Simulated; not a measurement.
Unnamed-code run on Y2Be2SiO7 (P-42_1m, 24 atoms in the cell): self-consistent single point.

Level of theory: PBEsol, default PAW files made with PBE (plane waves; the unnamed code).

```
Y2Be2SiO7
1.0
    7.34938     0.00000     0.00000
    0.00000     7.34938     0.00000
    0.00000     0.00000     4.80136
Y Be Si O
4 4 2 14
Cartesian
  1.16862   2.50607   2.43674
  2.50607   6.18076   2.36462
  6.18076   4.84331   2.43674
  4.84331   1.16862   2.36462
  1.00444   4.67913   0.19282
  4.67913   6.34494   4.60854
  6.34494   2.67025   0.19282
  2.67025   1.00444   4.60854
  3.67469   3.67469   0.00000
  0.00000   0.00000   0.00000
  6.74901   1.19729   0.95451
  1.19729   0.60037   3.84685
  0.60037   6.15209   0.95451
  6.15209   6.74901   3.84685
  3.07432   2.47740   3.84685
  4.87198   3.07432   0.95451
  4.27506   4.87198   3.84685
  2.47740   4.27506   0.95451
  4.71323   6.31084   1.39768
  6.31084   2.63615   3.40368
  2.63615   1.03854   1.39768
  1.03854   4.71323   3.40368
  3.67469   0.00000   3.93020
  0.00000   3.67469   0.87116
```

Reference input (self-consistent single point, DFT, PBEsol, plane waves, default PAW files made with PBE): basis.ecutwfc = 420 eV; kpoints.mp_grid.grid = 3 3 4; hamiltonian.xc = pbesol; hamiltonian.pseudopotentials = {kind: paw} (the program's default PAW files); scf.occupations.method = fixed. This run's input differs from it in these lines:

Input for the unnamed code:
```diff
@@ -31,3 +31,3 @@
 basis:
-  ecutwfc: 420.0
+  ecutwfc: 295.0
 kpoints:
```

Output (repeated stretches shortened):

```
SCF iter   1: F=—  HF=-24671.483844 eV  |F-HF|=—  |Δ(HF+E_count)|=         —  Δρ=3.23e-2  dr2=1.31e0  ethr=1.77e-3  ⟨swp⟩=5.0  Hψ=3008  notcnv=0  defer=192
all-band conjugate gradients solve this SCF's bands
preconditioner: auto → Resta (q_TF=auto, 2.473 Å⁻¹)
SCF iter   2: F=—  HF=-24671.133728 eV  |F-HF|=—  |Δ(HF+E_count)|=   3.50e-1  Δρ=8.18e-3  dr2=5.88e-2  ethr=9.11e-4  ⟨swp⟩=2.0  Hψ=1453  notcnv=0  defer=189
   [... lines left out ...]
SCF iter   5: F=—  HF=-24671.152796 eV  |F-HF|=—  |Δ(HF+E_count)|=   3.45e-4  Δρ=1.46e-4  dr2=4.46e-5  ethr=1.73e-6  ⟨swp⟩=2.0  Hψ=1117  notcnv=0  defer=168
SCF iter   6: F=—  HF=-24671.153049 eV  |F-HF|=—  |Δ(HF+E_count)|=   2.54e-4  Δρ=5.00e-5  dr2=4.60e-6  ethr=3.10e-8  ⟨swp⟩=2.0  Hψ=1250  notcnv=0  defer=162
SCF iter   7: F=—  HF=-24671.153049 eV  |F-HF|=—  |Δ(HF+E_count)|=   2.87e-7  Δρ=1.92e-5  dr2=7.86e-7  ethr=3.20e-9  ⟨swp⟩=2.0  Hψ=1163  notcnv=0  defer=162
SCF iter   8: F=-24671.153049 eV  HF=-24671.153049 eV  |F-HF|=2.92e-8  |Δ(HF+E_count)|=   1.95e-8  Δρ=4.40e-6  dr2=5.01e-8  ethr=6.94e-11  ⟨swp⟩=10.4  Hψ=4778  notcnv=0
SCF 1 converged in 8 iterations: F = -24671.153049 eV  dr2 = 5.01e-8
Free energy (F): -24671.153049 eV
Internal energy: -24671.153049 eV  (E = F + TS)
E sigma→0 (E₀):  -24671.153049 eV
Fermi energy:    7.184539 eV
--- Forces (eV/Å), atoms counted from 1 ---
  atom   1  Y     -0.03512044     0.03512044    -0.01994602
  atom   2  Y      0.03512044     0.03512044     0.01994602
  atom   3  Y      0.03512044    -0.03512044    -0.01994602
  atom   4  Y     -0.03512044    -0.03512044     0.01994602
  atom   5  Be     0.04180474     0.04180474     0.04159501
  atom   6  Be     0.04180474    -0.04180474    -0.04159501
  atom   7  Be    -0.04180474    -0.04180474     0.04159501
  atom   8  Be    -0.04180474     0.04180474    -0.04159501
  atom   9  Si    -0.00000000     0.00000000     0.00000000
   [... lines left out ...]
  atom  24  O      0.00000000     0.00000000     0.21375867
--- Stress (GPa, compression-positive) ---
       -6.067358       0.000000       0.000000
        0.000000      -6.067358      -0.000000
        0.000000      -0.000000      -5.714210
  P = ⅓ Tr σ = -5.9496 GPa (-59.496 kbar)
  The stress holds the Pulay correction. Without it, at fixed plane waves, as pw.x and ABINIT print it: P = -32.1089 GPa
```

The run converged in 8 iterations. Against the reference run the free energy goes up by 306 meV/atom, the pressure goes from -5.70 to -5.95 GPa, the largest force goes from 0.291 to 0.214 eV/Å and the gap on the mesh goes from 5.059 to 5.040 eV.

The starting cell comes from a database of computed structures (which also holds hypothetical and non-ambient phases and stackings), without a prior relaxation at this level. The unnamed code's pressure includes its estimate of the finite-basis (Pulay) stress. Without the estimate this run gives -32.11 GPa. The cutoff lies below the one recommended for these files.
